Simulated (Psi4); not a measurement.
Computed with SAPT0/jun-cc-pVDZ, frozen core (Psi4).

Psi4 input:

```
molecule {
0 1
F 0.69824619 0.00000000 -0.00000000
F -0.69824619 -0.00000000 0.00000000
--
-1 1
Br 3.14416363 2.28559170 -3.96126479
units angstrom
symmetry c1
no_reorient
no_com
}
set basis jun-cc-pvdz
set scf_type df
set freeze_core true
energy('sapt0')
```

Part of the output:

```
    SAPT Results
  --------------------------------------------------------------------------------------------------------
    Electrostatics                  0.01730462 [mEh]       0.01085881 [kcal/mol]       0.04543328 [kJ/mol]
      Elst10,r                      0.01730462 [mEh]       0.01085881 [kcal/mol]       0.04543328 [kJ/mol]

    Exchange                        0.04805662 [mEh]       0.03015598 [kcal/mol]       0.12617264 [kJ/mol]
      Exch10                        0.04805662 [mEh]       0.03015598 [kcal/mol]       0.12617264 [kJ/mol]
      Exch10(S^2)                   0.04805495 [mEh]       0.03015494 [kcal/mol]       0.12616827 [kJ/mol]

    Induction                      -0.26198616 [mEh]      -0.16439880 [kcal/mol]      -0.68784456 [kJ/mol]
      Ind20,r                      -0.30820232 [mEh]      -0.19339988 [kcal/mol]      -0.80918508 [kJ/mol]
      Exch-Ind20,r                  0.05446495 [mEh]       0.03417727 [kcal/mol]       0.14299771 [kJ/mol]
      delta HF,r (2)               -0.00824879 [mEh]      -0.00517619 [kcal/mol]      -0.02165719 [kJ/mol]

    Dispersion                     -0.05682801 [mEh]      -0.03566011 [kcal/mol]      -0.14920191 [kJ/mol]
      Disp20                       -0.06125568 [mEh]      -0.03843852 [kcal/mol]      -0.16082677 [kJ/mol]
      Exch-Disp20                   0.00442768 [mEh]       0.00277841 [kcal/mol]       0.01162486 [kJ/mol]
      Disp20 (SS)                  -0.03062784 [mEh]      -0.01921926 [kcal/mol]      -0.08041339 [kJ/mol]
      Disp20 (OS)                  -0.03062784 [mEh]      -0.01921926 [kcal/mol]      -0.08041339 [kJ/mol]
      Exch-Disp20 (SS)              0.00231557 [mEh]       0.00145304 [kcal/mol]       0.00607953 [kJ/mol]
      Exch-Disp20 (OS)              0.00211211 [mEh]       0.00132537 [kcal/mol]       0.00554533 [kJ/mol]

  Total HF                         -0.19662492 [mEh]      -0.12338400 [kcal/mol]      -0.51623864 [kJ/mol]
  Total SAPT0                      -0.25345292 [mEh]      -0.15904411 [kcal/mol]      -0.66544055 [kJ/mol]
```
